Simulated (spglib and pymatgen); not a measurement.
```cif
data_Cu32O16Ti64
_chemical_formula_sum 'Ti64 Cu32 O16'
_space_group_name_H-M_alt 'Fd-3m :1'
_space_group_IT_number 227
_space_group_name_Hall 'F 4d 2 3 -1d'
_cell_length_a 11.39838
_cell_length_b 11.39838
_cell_length_c 11.39838
_cell_angle_alpha 90.000
_cell_angle_beta 90.000
_cell_angle_gamma 90.000
loop_
_atom_site_label
_atom_site_type_symbol
_atom_site_symmetry_multiplicity
_atom_site_Wyckoff_symbol
_atom_site_fract_x
_atom_site_fract_y
_atom_site_fract_z
_atom_site_occupancy
Ti1 Ti 48 f 0.00000 0.00000 0.18367 1
Ti2 Ti 16 d 0.62500 0.62500 0.62500 1
Cu1 Cu 32 e 0.41580 0.41580 0.41580 1
O1 O 16 c 0.12500 0.12500 0.12500 1
```

Task: Do the factor-group analysis of the Γ-point phonons.

Result: Point group m-3m, 28 atoms in the primitive cell, 84 modes. Γ = 2A1g + 2Eg + 3T1g + 5T2g + 4A2u + 4Eu + 9T1u + 5T2u. Acoustic: T1u. IR active: 8T1u. Raman active: 2A1g + 2Eg + 5T2g. Silent: 3T1g + 4A2u + 4Eu + 5T2u. (Labels as in phonopy's character tables, standard setting.)

Structure: Materials Project mp-22432, relaxed with DFT. By spglib and pymatgen, symprec 0.01 Å.
